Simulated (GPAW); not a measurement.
# Polarising Ta2CCl2 MXene monolayer with a field along the normal

The dipole of the cell at several fields, atoms fixed. What does the strongest field give, and what length does the slope stand for?

Set-up. GPAW 26.7.0, plane waves (500 eV), PAW setups, PBE, 12×12 mesh, a dipole layer in the vacuum; geometry relaxed without an applied field with GPAW. The cell's area is 9.54 Å², and e/ε0 = 180.95 V Å.

The runs, one held back:

```tsv
field (V/Å)	dipole (e Å)
−0.2	−0.0765
−0.1	−0.0383
−0.05	−0.0191
0.05	0.0191
0.1	0.0383
0.2	0.0765
0.3	?
```

Q: What is the dipole at 0.3 V/Å?

A: A line through the 6 points has the slope α = 0.383 e Å per V/Å and the intercept p₀ = 0.0000 e Å (r.m.s. residual 3.1e−05). At 0.3 V/Å it gives p = 0.0000 + 0.383 × 0.3 = 0.1148 e Å; the run gives 0.1149 e Å, so the response stays linear to 0.1 % of the induced part. Dividing by ε0 and the area: α/(ε0 A) = 0.383 × 180.95 / 9.54 = 7.25 Å, against 5.76 Å between the outer nuclei.

Caveats: This is the electronic response alone; ions that move would add to it in polar layers. No run was spin-polarised, so magnetic states weren't tested. Spin-orbit coupling is left out, which matters for the heavier atoms here.

Wall times in the study that this comes from, which may hold more runs than are used here (GPAW, PBE, Ta2CCl2, 5 atoms, k-mesh 12×12), all on 1 thread of Intel Xeon Platinum 8488C (Sapphire Rapids), shared host:

| run | cutoff | runs | wall time |
| --- | --- | --- | --- |
| relaxation | 600 eV | 1 | 9.7 min |
| whole script | 500 eV | 8 | 64 s to 4.3 min each |

[Logs are printed without paths, hosts, clocks, repeated set-up lines and the standing remarks that a program may print on its own settings, such as how far it seeks lower states.]
